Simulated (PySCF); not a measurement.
Gas-phase reaction: 2 HPO3 → 2 PO2 + 2 O + H2

Method: PySCF energies (xtb for GFN2) plus ideal-gas RRHO corrections (1 bar). † marks an energy on the PBE0/def2-TZVP geometry and frequencies; other levels use their own. Open shells (unrestricted): PO2 (multiplicity 2), O (multiplicity 3); the rest are closed-shell singlets. GFN2 has no spin-polarisation term. Spin-orbit splitting is ignored; it lowers the true energy and changes the entropy of O. HPO3: computed as isolated molecules; such fragments, hydroxides, amides, oligomers or adducts are transient or little studied in the gas.

```
level               ΔH°(298 K), kJ
------------------  --------------
GFN2-xTB                (withheld)
HF/def2-TZVP†           (withheld)
PBE/def2-SVP                  1278
PBE/def2-TZVP†                1316
PBE0/def2-QZVP†         (withheld)
r2SCAN/def2-TZVP†             1291
LDA/def2-TZVP†                1587
ωB97X-V/def2-TZVP†      (withheld)
```

Question: Complete the blanks.

Answer: 
- GFN2-xTB, ΔH°(298 K), kJ: 2016
- HF/def2-TZVP†, ΔH°(298 K), kJ: 882
- PBE0/def2-QZVP†, ΔH°(298 K), kJ: 1304
- ωB97X-V/def2-TZVP†, ΔH°(298 K), kJ: 1318
